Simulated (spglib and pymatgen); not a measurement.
# Er₂Pt: a form to analyse

Er2Pt: orthorhombic, a = 7.0407 Å, b = 4.7073 Å, c = 8.6698 Å, α = 90.00°, β = 90.00°, γ = 90.00°.

Problem. Give the spacings of the planes (232) and (2 -1 -1) and the angle between them.

Solution. d(232) = 1.361 Å, d(2 -1 -1) = 2.681 Å, angle between normals 107.3°; both lie in the zone [-1 6 -8].

Problem. Give the spacings of the planes (321) and (1 0 -1) and the angle between them.

Solution. d(321) = 1.632 Å, d(1 0 -1) = 5.465 Å, angle between normals 65.1°; both lie in the zone [-1 2 -1].

Problem. Give the spacings of the planes (310) and (-1 -1 3) and the angle between them.

Solution. d(310) = 2.100 Å, d(-1 -1 3) = 2.325 Å, angle between normals 121.1°; both lie in the zone [3 -9 -2].

Structure: Materials Project mp-30610, relaxed with DFT. (spglib and pymatgen; tolerance 0.01 Å.)
